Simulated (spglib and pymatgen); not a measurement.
Space group Fm-3m (No. 225); a = b = c = 5.4372 Å, α = β = γ = 90.00°

```
atom  site  symmetry       x       y       z
----  ----  --------  ------  ------  ------
Er      4a      m-3m  0.0000  0.0000  0.0000
S       4b      m-3m  0.5000  0.5000  0.5000
```

In the conventional cell, repeated periodically, the S atom at (0.5000, 0.5000, 0.5000) of the first cell is replaced by Sc; no atom relaxes.

Problem. Give the symmetry of the changed crystal and its independent sites.

Solution. Cubic, point group m-3m (order 48, from 48), Pearson symbol cP8. Geometry alone; nothing is said of energy. Sites in one of the equivalent settings:

Space group Pm-3m (No. 221); a = b = c = 5.437 Å, α = β = γ = 90.00°

| atom | site | symmetry | x | y | z |
|---|---|---|---|---|---|
| Er | 1a | m-3m | 0.0000 | 0.0000 | 0.0000 |
| S | 3d | 4/mm.m | 0.0000 | 0.0000 | 0.5000 |
| Er | 3c | 4/mm.m | 0.0000 | 0.5000 | 0.5000 |
| Sc | 1b | m-3m | 0.5000 | 0.5000 | 0.5000 |

Structure: Materials Project mp-1623, relaxed with DFT. (spglib and pymatgen; tolerance 0.01 Å.)
